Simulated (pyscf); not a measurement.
Thermochemistry of product channels of `[PH2][In]` [singlet] + `[OH2]` on the singlet surface, in kcal/mol, from ωB97M-D3(BJ)/def2-TZVP energies (ideal gas, 1 atm, RRHO with modes under 100 cm⁻¹ raised to 100, one conformer, R ln 2 for rigid chiral ones). PySCF, gas phase, ωB97X-D3(BJ)/def2-SVP geometries.

```tsv
products	ΔE	ΔH(298 K)	ΔG(600 K)	ΔG(1200 K)
`[OH][InH][PH2]`	-3.9	-5.3	+14.0	(withheld)
`[OH][In]=[PH]` + `[H][H]`	+26.9	+23.5	+27.0	(withheld)
```

**Question.** Some entries are withheld; supply them.

**Answer.** 
- `[OH][InH][PH2]`, ΔG(1200 K): +31.4
- `[OH][In]=[PH]` + `[H][H]`, ΔG(1200 K): +28.5

These are energies of the channels, which say nothing of barriers. Elements past Kr carry the def2 core potentials, without spin-orbit coupling.
